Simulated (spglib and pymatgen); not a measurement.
Simulated powder pattern, Cu Kα1, λ = 1.54056 Å (kinematic, ideal powder, no thermal factors, no anomalous dispersion; the 14 strongest lines at most, above 1 %, up to 2θ = 90°):

```csv
2θ (°),I/Imax (%)
19.40,100
19.75,42
19.81,50
22.62,59
22.73,27
31.72,36
32.25,72
32.32,72
32.69,33
37.65,24
38.26,44
46.19,43
46.42,23
58.01,28
```

Task: Pick the candidate that matches the pattern.
(A) Sr2CaWO6, Fm-3m (No. 225), a = b = c = 8.3752 Å, α = β = γ = 90.00°
(B) Ca4Al6WO16, I-43m (No. 217), a = b = c = 9.4602 Å, α = β = γ = 90.00°
(C) Ca2MgReO6, P2₁/c (No. 14), a = 5.4604 Å, b = 5.5756 Å, c = 9.4888 Å, α = γ = 90.00°, β = 125.13°
(D) Ca2MgWO6, P2₁/c (No. 14), a = 5.4749 Å, b = 5.6373 Å, c = 9.5310 Å, α = γ = 90.00°, β = 124.88°

Result: D, Ca2MgWO6, P2₁/c (No. 14), a = 5.4749 Å, b = 5.6373 Å, c = 9.5310 Å, α = γ = 90.00°, β = 124.88°

Other candidates: Ca4Al6WO16, DFT-relaxed, Materials Project mp-19145; Sr2CaWO6, DFT-relaxed, Materials Project mp-18981; Ca2MgReO6, DFT-relaxed, Materials Project mp-1227487.

Coordinates from mp-19324 of the Materials Project (computed, not measured). Worked out with spglib and pymatgen to 0.01 Å.
